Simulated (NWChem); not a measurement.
Molecule: CH3BFIO; SMILES COB(F)I

```xyz
8

B      0.6123    -1.0652     0.0000
F      1.9238    -1.2849     0.0000
I     -0.0535     1.0010     0.0000
O     -0.2146    -2.1211     0.0000
C     -1.6333    -2.1268     0.0000
H     -1.9872    -2.6676    -0.9003
H     -1.9872    -2.6676     0.9003
H     -2.0514    -1.0986     0.0000
```
Atoms are numbered in this order, from 1.

Results from NWChem. Coordinates come from a PBE-D3(BJ)/def2-SVP optimisation. def2 effective core potentials on I; no spin-orbit coupling.

For level B3LYP/STO-3G (all-electron, non-relativistic):

- highest occupied level (eV): -4.58
- orbital gap (eV): 8.03

Question: What are these values for level B3LYP/def2-SVP (core potentials)?

Answer: 
| Item | Result |
|---|---|
| highest occupied level (eV) | -7.39 |
| orbital gap (eV) | 7.43 |
